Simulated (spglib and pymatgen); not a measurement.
Space group R-3m, hexagonal axes (No. 166); a = b = 3.7713 Å, c = 31.3681 Å, α = β = 90.00°, γ = 120.00°

| atom | site | symmetry | x | y | z |
|---|---|---|---|---|---|
| Tb | 6c | 3m | 0.0000 | 0.0000 | 0.1153 |
| H | 6c | 3m | 0.0000 | 0.0000 | 0.1862 |
| H | 6c | 3m | 0.0000 | 0.0000 | 0.4548 |
| Br | 6c | 3m | 0.0000 | 0.0000 | 0.2799 |

Task: Decompose the zone-centre vibrations into irreducible representations and say which are IR or Raman active.

Result: Point group -3m, 8 atoms in the primitive cell, 24 modes. Γ = 4A1g + 4Eg + 4A2u + 4Eu. Acoustic: A2u + Eu. IR active: 3A2u + 3Eu. Raman active: 4A1g + 4Eg. Silent: none. (Labels as in phonopy's character tables, standard setting.)

The structure is the DFT-relaxed one (GGA, GGA+U or r2SCAN) of Materials Project entry mp-642807. By spglib and pymatgen, symprec 0.01 Å.
